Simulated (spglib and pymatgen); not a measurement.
Space group P4/mbm (No. 127); a = 12.5670 Å, b = 12.5670 Å, c = 3.6201 Å, α = 90.00°, β = 90.00°, γ = 90.00°

```tsv
atom	site	symmetry	x	y	z
Na	4h	m.2m	0.1993	0.3007	0.5000
Bi	8i	m..	0.2320	0.0502	0.0000
Au	2c	m.mm	0.0000	0.5000	0.5000
Au	2b	4/m..	0.5000	0.5000	0.5000
O	8j	m..	0.0043	0.3385	0.5000
O	4g	m.2m	0.2877	0.2123	0.0000
O	8j	m..	0.1159	0.1141	0.5000
```

Task: Decompose the zone-centre vibrations into irreducible representations and say which are IR or Raman active.

Result: Point group 4/mmm, 36 atoms in the primitive cell, 108 modes. Γ = 8A1g + 8A2g + 8B1g + 8B2g + 8Eg + 4A1u + 7A2u + 6B1u + 3B2u + 20Eu. Acoustic: A2u + Eu. IR active: 6A2u + 19Eu. Raman active: 8A1g + 8B1g + 8B2g + 8Eg. Silent: 8A2g + 4A1u + 6B1u + 3B2u. (Labels as in phonopy's character tables, standard setting.)

Structure: Materials Project mp-557498, relaxed with DFT. (spglib and pymatgen; tolerance 0.01 Å.)
